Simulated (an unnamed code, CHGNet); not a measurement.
## AgCl (rock salt), cut as (100) film, 3 layers, bare

The machine-learned potential CHGNet 0.3.0 relaxed the atoms in the cell cut from the PBE crystal; PBE (unnamed code, plane waves, PAW) relaxed them on. Scalar-relativistic, no spin-orbit coupling.

| quantity | PBE | CHGNet |
|---|---|---|
| energy over the references, each level relaxed by itself | 0.042 eV/atom | 0.021 eV/atom |

Task: How far does the machine-learned geometry lie from the PBE one?

Result: The atoms moved by 0.052 Å root mean square and 0.077 Å at most. On the PBE geometry, where PBE's forces have fallen to 0.001 eV/Å root mean square, CHGNet's differ from them by 0.020 eV/Å.
